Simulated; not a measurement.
CH2AlCl, SMILES `[AlH2][C]Cl` (lower triplet) (charge 0, multiplicity 3). This triplet lies 0.62 eV below the relaxed singlet at the level frozen-core CCSD(T)/cc-pVTZ // PBE0-D3(BJ)/def2-TZVP.

Computed with B3LYP/cc-pVTZ // PBE0-D3(BJ)/def2-TZVP.

Input for the program:
```yaml
crystal:
  periodic: [false, false, false]
  atoms:
    - { symbol: Al, position_ang: [-0.762445, -0.015434, 0.001932] }
    - { symbol: C, position_ang: [1.104712, -0.361354, -0.02224] }
    - { symbol: Cl, position_ang: [2.655814, 0.172412, -0.000569] }
    - { symbol: H, position_ang: [-1.713841, -1.272807, -0.060327] }
    - { symbol: H, position_ang: [-1.284239, 1.477183, 0.081204] }
basis:
  gaussian: { orbitals: cc-pVTZ }
hamiltonian:
  xc: b3lyp
magnetization:
  spin_polarized: true
  initial_magnetization: 2
```

Output:

```
Functional definition: B3LYP
857 factors; their error is unknown
mean field evaluation 1: about -20182.5978 eV, gradient 3.2e1 eV
mean field evaluation 2: about -20174.3736 eV, gradient 4.8e1 eV
mean field evaluation 4: about -20187.8219 eV, gradient 1.9e0 eV
mean field evaluation 8: about -20187.8457 eV, gradient 5.8e-2 eV
mean field evaluation 16: about -20187.9162 eV, gradient 5.6e-5 eV
mean field -20187.91620416 eV, -741.8922366417 hartree, gradient 1.0e-5 eV, S^2 2.008554; 0 other end points of the search recorded, 0 dependent functions left out
reference -20187.91646758 eV, -741.8922463224 hartree; 20, 18 occupied and 106, 108 virtual orbitals, 857 factors
Total energy: -20187.91646758 eV, -741.8922463224 hartree
```
